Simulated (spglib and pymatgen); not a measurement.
**NdMgSi$_{2}$ in I4₁/amd**

```cif
data_Mg8Nd8Si16
_chemical_formula_sum 'Nd8 Mg8 Si16'
_space_group_name_H-M_alt 'I41/amd :1'
_space_group_IT_number 141
_space_group_name_Hall 'I 4bw 2bw -1bw'
_cell_length_a 4.25963
_cell_length_b 4.25963
_cell_length_c 36.65459
_cell_angle_alpha 90.000
_cell_angle_beta 90.000
_cell_angle_gamma 90.000
loop_
_atom_site_label
_atom_site_type_symbol
_atom_site_symmetry_multiplicity
_atom_site_Wyckoff_symbol
_atom_site_fract_x
_atom_site_fract_y
_atom_site_fract_z
_atom_site_occupancy
Nd1 Nd 8 e 0.00000 0.00000 0.42229 1
Mg1 Mg 8 e 0.00000 0.00000 0.25000 1
Si1 Si 8 e 0.00000 0.00000 0.04788 1
Si2 Si 8 e 0.00000 0.00000 0.11073 1
```

Problem. Decompose the zone-centre vibrations into irreducible representations and say which are IR or Raman active.

Solution. Point group 4/mmm, 16 atoms in the primitive cell, 48 modes. Γ = 4A1g + 4B1g + 8Eg + 4A2u + 4B2u + 8Eu. Acoustic: A2u + Eu. IR active: 3A2u + 7Eu. Raman active: 4A1g + 4B1g + 8Eg. Silent: 4B2u. (Labels as in phonopy's character tables, standard setting.)

The structure is the DFT-relaxed one (GGA, GGA+U or r2SCAN) of Materials Project entry mp-568049. Worked out with spglib and pymatgen to 0.01 Å.
